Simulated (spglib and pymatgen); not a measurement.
CaBiO3: one structure

This cell was written in a non-standard basis with a shifted origin.

```xyz
10
Lattice="-3.0679 -1.4060 -7.8684 -2.7303 3.3837 -4.3730 2.5301 5.1509 -2.2569" Properties=species:S:1:pos:R:3 pbc="T T T"
Bi     0.7994     4.9596    -4.0787
Bi    -2.8532     0.9429    -8.3133
Ca    -1.3011     1.7270    -4.4921
Ca    -0.7528     4.1753    -7.8999
O     -4.4403     0.6556    -9.9006
O     -0.5504     5.3778    -5.8820
O     -1.9051     6.1281    -8.9134
O     -2.8792     3.1580    -7.8516
O      2.3863     5.2467    -2.4915
O     -1.5035     0.5245    -6.5100
```

Question: Reduce this cell to its standard setting and name the space group.

Answer: Trigonal, point group -3, Pearson symbol hR10; the primitive cell holds 10 atoms. Sites, in one of the equivalent choices of origin:

Space group R-3, hexagonal axes (No. 148); a = 5.939 Å, b = 5.939 Å, c = 15.376 Å, α = 90.00°, β = 90.00°, γ = 120.00°

```csv
atom,site,symmetry,x,y,z
Ca,6c,3.,0.0000,0.0000,0.1376
Bi,6c,3.,0.0000,0.0000,0.3533
O,18f,1,0.0126,0.2948,0.2545
```

Structure: Materials Project mp-867749, relaxed with DFT. Worked out with spglib and pymatgen to 0.01 Å.
